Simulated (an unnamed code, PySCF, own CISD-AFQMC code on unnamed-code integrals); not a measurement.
C2H2, SMILES `[C]=C` (lower singlet) (charge 0, multiplicity 1). This singlet lies 2.06 eV below the relaxed triplet at the level B3LYP-D3(BJ)/def2-TZVP (PySCF).

Cartesian coordinates (Å):
SMILES: [C]=C
```xyz
4

C      1.2326    -0.1654    -0.0162
C     -0.0467     0.0063     0.0006
H     -0.4681     1.0084     0.0244
H     -0.7178    -0.8492    -0.0088
```
Charge 0, spin multiplicity 1.

Frozen-core correlation energies in cc-pVDZ at a geometry from B3LYP-D3(BJ)/def2-TZVP, on an HF energy of -76.77333 Ha (<S^2> = 0.00, restricted and unstable towards unrestricted orbitals). Wave-function levels are from the unnamed code, the walk from an own CISD-AFQMC code on the unnamed code integrals (time step 0.005/Ha, trial state from CCSD amplitudes, largest double 0.12).

```json
[
 {"level": "MP2", "correlation energy (mHa)": "-229.3"},
 {"level": "CCSD", "correlation energy (mHa)": "-260.5"},
 {"level": "CCSD(T)", "correlation energy (mHa)": "-269.9"},
 {"level": "CCSDTQ", "correlation energy (mHa)": "-271.4"}
]
```

**Question.** What correlation energy does phaseless AFQMC give, and where does it lie among these levels?

**Answer.** -271.2 ± 0.4 mHa (one standard error). AFQMC minus each level: MP2 -41.9 mHa, CCSD -10.7 mHa, CCSD(T) -1.4 mHa, CCSDTQ +0.2 mHa.
